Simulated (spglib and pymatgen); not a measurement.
Simulated powder pattern, Cu Kα1, λ = 1.54056 Å (kinematic, ideal powder, no thermal factors, no anomalous dispersion; the 14 strongest lines at most, above 1 %, up to 2θ = 90°):

| 2θ (°) | I/Imax (%) |
|---|---|
| 13.63 | 11 |
| 27.46 | 8.8 |
| 34.75 | 3.6 |
| 39.22 | 26 |
| 41.71 | 100 |
| 45.60 | 27 |
| 47.82 | 5.4 |
| 48.54 | 9.3 |
| 63.50 | 7.3 |
| 71.08 | 23 |
| 72.78 | 7.2 |
| 77.24 | 3.7 |
| 77.79 | 7.1 |
| 85.94 | 14 |

Problem. Which structure gives this pattern?
A. Ti2Ni, Fd-3m, origin choice 1 (No. 227), a = b = c = 11.2437 Å, α = β = γ = 90.00°
B. TiBr4, P2₁/c (No. 14), a = 10.4442 Å, b = 7.0065 Å, c = 10.4711 Å, α = γ = 90.00°, β = 101.77°
C. TiNi, P-3 (No. 147), a = b = 7.2189 Å, c = 5.3125 Å, α = β = 90.00°, γ = 120.00°
D. TiCl4, P2₁/c (No. 14), a = 9.8790 Å, b = 6.6060 Å, c = 9.8682 Å, α = γ = 90.00°, β = 102.07°

Solution. A, Ti2Ni, Fd-3m, origin choice 1 (No. 227), a = b = c = 11.2437 Å, α = β = γ = 90.00°

Other candidates: TiCl4, DFT-relaxed, Materials Project mp-30092; TiBr4, DFT-relaxed, Materials Project mp-27634; TiNi, DFT-relaxed, Materials Project mp-2716.

Coordinates from mp-1808 of the Materials Project (computed, not measured). Analysis: spglib and pymatgen, 0.01 Å.
